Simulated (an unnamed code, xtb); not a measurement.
One start, two levels: [C4H9Si]+ (intended: bonds 1 C–C, 9 C–H, 3 C–Si), every atom displaced at random, sigma 0.10 A.

```xyz
14

C      0.2711     1.5657    -1.7708
C     -0.4634     1.1886    -1.0551
Si    -0.2020    -0.3111     0.0958
C     -1.2863    -0.2203     1.8847
C      1.3237    -1.5191     0.2650
H      1.3980     1.2926    -1.9573
H      0.1598     2.3459    -2.5595
H     -1.4105     1.6101    -1.1548
H     -1.7603    -1.2404     1.7052
H     -0.8976    -0.1757     2.7911
H     -1.9922     0.3607     1.7940
H      2.2200    -0.8807     0.3962
H      1.5493    -1.5992    -0.9576
H      1.0904    -2.4170     0.5232
```
Charge +1, spin multiplicity 1.

With GFN2-xTB (xtb 6.7.1) the first stationary point (minimum) lies 132.5 kcal/mol below the start; the intended bonds are there; point group C1.

Q: What does PBE0/def2-TZVP, restricted (unnamed code) give from the same start?

A: The same connectivity: the first stationary point (minimum) lies 149.9 kcal/mol below the start; the intended bonds are there; point group C1.
Bond lengths (Å): C1–C2 1.342, C1–H6 1.086, C1–H7 1.086, C2–Si3 1.802, C2–H8 1.087, Si3–C4 1.824, Si3–C5 1.826, C4–H9 1.099, C4–H10 1.092, C4–H11 1.092, C5–H12 1.097, C5–H13 1.089, C5–H14 1.095; angles (°): C2–C1–H6 122.7, C2–C1–H7 121.5, H6–C1–H7 115.8, C1–C2–Si3 121.3, C1–C2–H8 119.4, Si3–C2–H8 119.2, C2–Si3–C4 119.3, C2–Si3–C5 121.3, C4–Si3–C5 119.4, Si3–C4–H9 108.2, Si3–C4–H10 111.9, Si3–C4–H11 111.8, H9–C4–H10 107.3, H9–C4–H11 107.3 (the first ones only).  Bonds are judged by distance (1.2 times the sum of covalent radii, 1.32 for bridging hydrogen, 1.5 where pieces are held stiffly; atoms across a flat four-ring of two O, N, S or halogen bridges, and doubly bridged s-block atoms, are not joined).
